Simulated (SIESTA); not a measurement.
SIESTA 5.4.2, DFT, PBE, numerical atomic orbitals DZP, PseudoDojo PBE standard norm-conserving (rewritten from UPF to PSML): TiS2, long cell, atoms displaced (from the phase in space group 12, mp-558110) (S4Ti2), 6 atoms, spin-polarised from a ferromagnetic start (1 μB on Ti), ending non-magnetic. Basis and mesh were picked for this test and aren't claimed converged.

- cell = 3.43, 3.43, 17.44 Å; 100.9, 100.9, 60°
- distance to the nearest atom = 2.38 to 2.42 Å
- task = md
- k mesh = 6×6×1
- PAO.BasisSize = DZP
- PAO.EnergyShift = 0.01 Ry
- MeshCutoff = 300 Ry
- ElectronicTemperature = 300 K
- MaxSCFIterations = 200
- SCF.Mixer.Method = Pulay
- SCF.Mixer.History = 6
- SCF.DM.Tolerance = 0.0001
- Spin = polarized
- Diag.ParallelOverK = true
- MD.TypeOfRun = Verlet
- MD.InitialTimeStep = 1
- MD.FinalTimeStep = 6
- MD.LengthTimeStep = 1 fs
- MD.InitialTemperature = 0 K
- SolutionMethod = diagon (default)
- Diag.Algorithm = Divide-and-Conquer (default)
- SCF.Mix = Hamiltonian (default)
- SCF.H.Tolerance = 0.001 eV (default)
- SCF.Mixer.Variant = stable (default)
- k-points (for each spin) = 22
- basis orbitals = 90
- electrons = 48
- real-space mesh = 32×32×180

One run each.

All on 2 ranks. Base settings, kept where nothing else is said: SCF.Mixer.Weight = 0.25, DM.History.Depth = 1 (default), DM.AllowReuse = true (default). The settings tried:
- the base settings
- DM.History.Depth = 0
- DM.History.Depth = 3
- DM.History.Depth = 4
- SCF.Mixer.Weight = 0.4
- DM.History.Depth = 2
- DM.AllowReuse = false

Q: Predict which of these converge in the fewest SCF iterations (all steps, the first included).

A: Fewest SCF iterations (all steps, the first included), with those close behind: DM.History.Depth = 4 (61); DM.History.Depth = 3 (61); DM.History.Depth = 2 (66). Most among those that reach the base run's result: DM.AllowReuse = false (168). All converged.

```csv
setting,"SCF iterations (all steps, the first included)",end
DM.History.Depth = 4,61,converged
DM.History.Depth = 3,61,converged
DM.History.Depth = 2,66,converged
the base settings,69,converged
DM.History.Depth = 0,70,converged
SCF.Mixer.Weight = 0.4,71,converged
DM.AllowReuse = false,168,converged
```
